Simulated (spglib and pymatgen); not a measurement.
# NaCe2Se3 in Immm

Space group Immm (No. 71); a = 4.255 Å, b = 6.019 Å, c = 12.905 Å, α = β = γ = 90.00°

```
atom  site  symmetry       x       y       z
----  ----  --------  ------  ------  ------
Na      2a       mmm  0.0000  0.0000  0.0000
Ce      4i       mm2  0.0000  0.0000  0.3362
Se      2d       mmm  0.0000  0.5000  0.0000
Se      4j       mm2  0.5000  0.0000  0.1693
```

Task: Expand the sites to the full conventional cell.

Result: 12 atoms, in fractional coordinates:

```json
[
 {"atom": "Na", "x": "0.0000", "y": "0.0000", "z": "0.0000"},
 {"atom": "Na", "x": "0.5000", "y": "0.5000", "z": "0.5000"},
 {"atom": "Ce", "x": "0.0000", "y": "0.0000", "z": "0.3362"},
 {"atom": "Ce", "x": "0.0000", "y": "0.0000", "z": "0.6638"},
 {"atom": "Ce", "x": "0.5000", "y": "0.5000", "z": "0.1638"},
 {"atom": "Ce", "x": "0.5000", "y": "0.5000", "z": "0.8362"},
 {"atom": "Se", "x": "0.0000", "y": "0.5000", "z": "0.0000"},
 {"atom": "Se", "x": "0.5000", "y": "0.0000", "z": "0.5000"},
 {"atom": "Se", "x": "0.0000", "y": "0.5000", "z": "0.3307"},
 {"atom": "Se", "x": "0.0000", "y": "0.5000", "z": "0.6693"},
 {"atom": "Se", "x": "0.5000", "y": "0.0000", "z": "0.1693"},
 {"atom": "Se", "x": "0.5000", "y": "0.0000", "z": "0.8307"}
]
```

Coordinates from mp-1221088 of the Materials Project (computed, not measured). By spglib and pymatgen, symprec 0.01 Å.
